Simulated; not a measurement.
The volume per atom in a series of structures.

Cell A: FeBiO3 (R3c), 10 atoms in the cell; spin state with PBE: moments up on 1 and down on 1 atoms, net moment 0.0 μB a cell, k-point mesh 8×8×8 on the run's own vectors.
```
CELL_PARAMETERS angstrom
     -2.81006     4.86717     0.00000
     -5.62013     0.00000     0.00000
     -2.81006     1.62239     4.67704
ATOMIC_POSITIONS crystal
  Fe 0.22273 0.22273 0.33180
  Fe 0.72273 0.72273 0.83180
  Bi 0.49996 0.49996 0.50013
  Bi 0.99995 0.99995 0.00014
  O  0.88697 0.03178 0.64576
  O  0.03178 0.43549 0.64576
  O  0.43549 0.88697 0.64576
  O  0.38697 0.93549 0.14576
  O  0.53178 0.38697 0.14576
  O  0.93549 0.53178 0.14576
```
Directions of the spins with PBE, in the order of the atoms (0 for none): + - 0 0 0 0 0 0 0 0.

Cell B: FeBiO3 (Pnma), 20 atoms in the cell; this is a cell whose start was taken from, or built on, an entry of a structure database, and that this text hasn't matched to a measured one; spin state with PBE: moments up on 2 and down on 2 atoms, net moment 0.0 μB a cell, k-point mesh 6×6×5 on the run's own vectors.
```xyz
20
Lattice="5.4671 0.0000 0.0000 0.0000 5.7233 0.0000 0.0000 0.0000 7.8295" Properties=species:S:1:pos:R:3 pbc="T T T"
Fe     0.0000     2.8616     0.0000
Fe     2.7335     0.0000     0.0000
Fe     2.7335     0.0000     3.9147
Fe     0.0000     2.8616     3.9147
Bi     5.4102     0.3068     1.9574
Bi     0.0568     5.4164     5.8721
Bi     2.6767     2.5548     5.8721
Bi     2.7904     3.1685     1.9574
O      4.9336     3.0360     5.8721
O      0.5334     2.6872     1.9574
O      2.2001     5.5489     1.9574
O      3.2670     0.1744     5.8721
O      4.3992     4.5873     3.5405
O      1.0679     1.1360     4.2890
O      1.6657     3.9976     4.2890
O      3.8014     1.7256     3.5405
O      3.8014     1.7256     0.3743
O      1.6657     3.9976     7.4552
O      1.0679     1.1360     7.4552
O      4.3992     4.5873     0.3743
```
Directions of the spins with PBE, in the order of the atoms (0 for none): + - + - 0 0 0 0 0 0 0 0 0 0 0 0 0 0 0 0.

Plane-wave PAW calculations with the program, its default PAW set. Each column's cells are at rest at that level. No structure search was made; lower ones may exist. No Hubbard U is applied. Larger cells are relaxed from a start prepared with the learned potential CHGNet, on a coarser mesh till forces fall under 0.03 eV/Å, which some starts already meet. The meshes named are those of the closing points.

Values (Å³):

```csv
cell,PBE
A,12.79
B,12.25
```

With PBE the value of A exceeds that of B by 0.54 Å³.
